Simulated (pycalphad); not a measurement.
Computed with pycalphad from the COST 507 light-alloy database (1999), at 1 atm. These are 1990s assessments: newer ones move some temperatures and phases. Amounts are mole fractions of atoms.

Task: Give the equilibrium state of Al-0.23Li-3.63Cu (at.%) at 550 K.

Result: FCC_A1, fraction 0.894, with 0.21 Li, 0.15 Cu at.%; ALCU_THETA, fraction 0.100, with no Li, 33.2 Cu at.%; ALCULI_TB, fraction 0.005, with 8.0 Li, 32.0 Cu at.%.

Task: Give the equilibrium state of Al-0.23Li-3.63Cu (at.%) at 600 K.

Result: FCC_A1, fraction 0.898, with 0.26 Li, 0.29 Cu at.%; ALCU_THETA, fraction 0.102, with no Li, 33.1 Cu at.%.

Database names, with the compositions (at.%) that they take in these runs: ALCU_THETA: Al 67 Cu 32; ALCULI_TB: Al 60 Cu 32 Li 8. FCC_A1 is fcc. An entry "none" or "no" means that the model of the phase leaves that element out.
